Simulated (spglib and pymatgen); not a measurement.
**Sc(CoGe)6 in P6/mmm**

Space group P6/mmm (No. 191); a = 5.044 Å, b = 5.044 Å, c = 7.791 Å, α = 90.00°, β = 90.00°, γ = 120.00°

```json
[
 {"atom": "Sc", "site": "1a", "symmetry": "6/mmm", "x": "0.0000", "y": "0.0000", "z": "0.0000"},
 {"atom": "Co", "site": "6i", "symmetry": "2mm", "x": "0.5000", "y": "0.5000", "z": "0.2496"},
 {"atom": "Ge", "site": "2d", "symmetry": "-6m2", "x": "0.3333", "y": "0.6667", "z": "0.5000"},
 {"atom": "Ge", "site": "2c", "symmetry": "-6m2", "x": "0.3333", "y": "0.6667", "z": "0.0000"},
 {"atom": "Ge", "site": "2e", "symmetry": "6mm", "x": "0.0000", "y": "0.0000", "z": "0.3398"}
]
```

Question: List all atoms of the conventional cell.

Answer: 13 atoms, in fractional coordinates:

| atom | x | y | z |
|---|---|---|---|
| Sc | 0.0000 | 0.0000 | 0.0000 |
| Co | 0.0000 | 0.5000 | 0.2496 |
| Co | 0.0000 | 0.5000 | 0.7504 |
| Co | 0.5000 | 0.0000 | 0.2496 |
| Co | 0.5000 | 0.0000 | 0.7504 |
| Co | 0.5000 | 0.5000 | 0.2496 |
| Co | 0.5000 | 0.5000 | 0.7504 |
| Ge | 0.3333 | 0.6667 | 0.5000 |
| Ge | 0.6667 | 0.3333 | 0.5000 |
| Ge | 0.3333 | 0.6667 | 0.0000 |
| Ge | 0.6667 | 0.3333 | 0.0000 |
| Ge | 0.0000 | 0.0000 | 0.3398 |
| Ge | 0.0000 | 0.0000 | 0.6602 |

Coordinates from mp-1104953 of the Materials Project (computed, not measured). Analysis: spglib and pymatgen, 0.01 Å.
